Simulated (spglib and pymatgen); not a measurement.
Space group Fddd, origin choice 1 (No. 70); a = 6.4718 Å, b = 9.0506 Å, c = 22.4177 Å, α = β = γ = 90.00°

| atom | site | symmetry | x | y | z |
|---|---|---|---|---|---|
| Ba | 8a | 222 | 0.0000 | 0.0000 | 0.0000 |
| P | 32h | 1 | 0.0602 | 0.1133 | 0.5795 |
| Au | 16g | ..2 | 0.0000 | 0.0000 | 0.1634 |

Q: Do the factor-group analysis of the Γ-point phonons.

A: Point group mmm, 14 atoms in the primitive cell, 42 modes. Γ = 4Ag + 5B1g + 6B2g + 6B3g + 4Au + 5B1u + 6B2u + 6B3u. Acoustic: B1u + B2u + B3u. IR active: 4B1u + 5B2u + 5B3u. Raman active: 4Ag + 5B1g + 6B2g + 6B3g. Silent: 4Au. (Labels as in phonopy's character tables, standard setting.)

Coordinates from mp-1104130 of the Materials Project (computed, not measured). (spglib and pymatgen; tolerance 0.01 Å.)
